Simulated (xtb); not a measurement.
trifluoroiodomethane (CF₃I), singlet, geometry from GFN2-xTB. Base run: GFN2-xTB (xtb 6.7.1).

Input for xtb:
```
$ xtb mol.xyz --gfn 2 --json

# file mol.xyz
5

F     -1.66535810     1.18875203    -0.23640787
C     -1.18219702    -0.02355094    -0.03090795
F     -1.66741670    -0.47662579     1.11129972
F     -1.60546198    -0.81050249    -1.00399960
I      0.97240214     0.01937154     0.02542297
```

The base run was repeated with changes; each row names its change, and settings that it needs were set with it.

| change | ΔE vs base (mEh) | HOMO-LUMO gap (eV) | dipole (D) | G_solv (kcal/mol) | SCF cycles |
|---|---|---|---|---|---|
| base | 0.000 | 4.47 | 0.83 | - | 11 |
| file = coord | 0.000 | 4.47 | 0.83 | - | 11 |
| gbsa = methanol | -3.169 | 4.44 | 0.77 | -2.02 | 11 |
| alpb = acetonitrile | … | … | … | … | 11 |
| etemp = 10000 | … | … | … | - | 11 |
| etemp = 3000 | -0.009 | 4.47 | 0.83 | - | 11 |
| acc = 1000 | 0.009 | 4.48 | 0.79 | - | 6 |
| acc = 30 | 0.000 | 4.47 | 0.83 | - | 9 |

Q: What belongs in the gaps?

A: 
- alpb = acetonitrile, ΔE vs base (mEh): -4.185
- alpb = acetonitrile, HOMO-LUMO gap (eV): 4.45
- alpb = acetonitrile, dipole (D): 0.78
- alpb = acetonitrile, G_solv (kcal/mol): -2.65
- etemp = 10000, ΔE vs base (mEh): -13.503
- etemp = 10000, HOMO-LUMO gap (eV): 4.57
- etemp = 10000, dipole (D): 0.85

ALPB and GBSA are two models with their own fitted parameters for each solvent, which aren't always the measured dielectric constant.
